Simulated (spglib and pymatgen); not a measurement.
Space group Cmcm (No. 63); a = 4.3048 Å, b = 25.9296 Å, c = 4.3004 Å, α = β = γ = 90.00°

```csv
atom,site,symmetry,x,y,z
Nd,4c,m2m,0.0000,0.6789,0.2500
Te,4c,m2m,0.0000,0.0767,0.2500
Te,4c,m2m,0.0000,0.4235,0.2500
Se,4c,m2m,0.0000,0.2057,0.7500
```

Problem. Which lines does a powder of this crystal give with Cu Kα radiation (λ = 1.54184 Å)?

Solution. Simulated powder pattern, Cu Kα, λ = 1.54184 Å (kinematic, ideal powder, no thermal factors, no anomalous dispersion; the 30 strongest lines at most, above 1 %, up to 2θ = 90°):

| 2θ (°) | I/Imax (%) | hkl |
|---|---|---|
| 13.66 | 11 | (040) |
| 20.55 | 7.0 | (060) |
| 21.77 | 5.3 | (021) |
| 23.08 | 6.1 | (130) |
| 27.52 | 42 | (080) |
| 29.56 | 8.9 | (111) |
| 31.17 | 100 | (131) |
| 34.17 | 41 | (151) |
| 34.66 | 5.2 | (081) |
| 37.57 | 7.0 | (190) |
| 38.28 | 27 | (171) |
| 40.63 | 6.2 | (0 10 1) |
| 41.80 | 5.1 | (0 12 0) |
| 41.98 | 22 | (200) |
| 42.02 | 22 | (002) |
| 43.78 | 3.8 | (1 11 0) |
| 48.88 | 17 | (1 11 1) |
| 50.93 | 15 | (280) |
| 50.97 | 15 | (082) |
| 57.62 | 4.0 | (192) |
| 59.84 | 3.9 | (2 10 1) |
| 60.90 | 15 | (202) |
| 61.72 | 11 | (1 15 1) |
| 68.09 | 13 | (282) |
| 69.97 | 9.5 | (331) |
| 70.03 | 9.5 | (133) |
| 71.68 | 4.7 | (351) |
| 71.75 | 4.7 | (153) |
| 74.23 | 3.8 | (371) |
| 74.29 | 3.8 | (173) |

The structure is the DFT-relaxed one (GGA, GGA+U or r2SCAN) of Materials Project entry mp-4437. Worked out with spglib and pymatgen to 0.01 Å.
